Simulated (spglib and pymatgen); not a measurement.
Simulated powder pattern, Cu Kα1, λ = 1.54056 Å (kinematic, ideal powder, no thermal factors, no anomalous dispersion; the 14 strongest lines at most, above 1 %, up to 2θ = 90°):

```
2θ (°)  I/Imax (%)
------  ----------
31.42           12
37.93           40
40.70           89
44.08           13
44.55          100
45.63           84
45.95           14
50.05           15
51.33           13
70.38           31
73.13           21
75.99           27
81.08           24
88.13           11
```

Problem. To which candidate does the pattern belong?
A. NbFeO4, Pnc2 (No. 30), a = 5.0459 Å, b = 4.7326 Å, c = 5.7177 Å, α = β = γ = 90.00°
B. Nb3AlFe8, P3m1 (No. 156), a = b = 4.7405 Å, c = 7.8930 Å, α = β = 90.00°, γ = 120.00°
C. Nb2FeCo3, P6₃/mmc (No. 194), a = b = 4.8020 Å, c = 7.6806 Å, α = β = 90.00°, γ = 120.00°
D. Nb2AlB6, P6/mmm (No. 191), a = b = 3.0318 Å, c = 10.2702 Å, α = β = 90.00°, γ = 120.00°

Solution. B, Nb3AlFe8, P3m1 (No. 156), a = b = 4.7405 Å, c = 7.8930 Å, α = β = 90.00°, γ = 120.00°

Other candidates: Nb2FeCo3, DFT-relaxed, Materials Project mp-1220766; NbFeO4, DFT-relaxed, Materials Project mp-1220416; Nb2AlB6, DFT-relaxed, Materials Project mp-1220697.

The structure is the DFT-relaxed one (GGA, GGA+U or r2SCAN) of Materials Project entry mp-1220667. Worked out with spglib and pymatgen to 0.01 Å.
